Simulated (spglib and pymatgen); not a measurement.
Simulated powder pattern, Cu Kα1, λ = 1.54056 Å (kinematic, ideal powder, no thermal factors, no anomalous dispersion; the 14 strongest lines at most, above 1 %, up to 2θ = 90°):

```json
[
 {"2θ (°)": "31.70", "I/Imax (%)": "40"},
 {"2θ (°)": "35.57", "I/Imax (%)": "100"},
 {"2θ (°)": "48.38", "I/Imax (%)": "99"},
 {"2θ (°)": "63.88", "I/Imax (%)": "22"},
 {"2θ (°)": "66.22", "I/Imax (%)": "6.7"},
 {"2θ (°)": "73.08", "I/Imax (%)": "22"},
 {"2θ (°)": "75.31", "I/Imax (%)": "11"},
 {"2θ (°)": "77.49", "I/Imax (%)": "20"},
 {"2θ (°)": "84.00", "I/Imax (%)": "20"}
]
```

Q: Which structure gives this pattern?
A) TiC, Fm-3m (No. 225), a = b = c = 4.3314 Å, α = β = γ = 90.00°
B) MoP, P-6m2 (No. 187), a = b = 3.2348 Å, c = 3.1823 Å, α = β = 90.00°, γ = 120.00°
C) MoC, P-6m2 (No. 187), a = b = 2.9120 Å, c = 2.8204 Å, α = β = 90.00°, γ = 120.00°
D) MoS2, R3m, hexagonal axes (No. 160), a = b = 3.1843 Å, c = 19.4463 Å, α = β = 90.00°, γ = 120.00°

A: C, MoC, P-6m2 (No. 187), a = b = 2.9120 Å, c = 2.8204 Å, α = β = 90.00°, γ = 120.00°

Other candidates: MoS2, DFT-relaxed, Materials Project mp-1434; TiC, DFT-relaxed, Materials Project mp-631; MoP, DFT-relaxed, Materials Project mp-219.

Coordinates from mp-2305 of the Materials Project (computed, not measured). By spglib and pymatgen, symprec 0.01 Å.
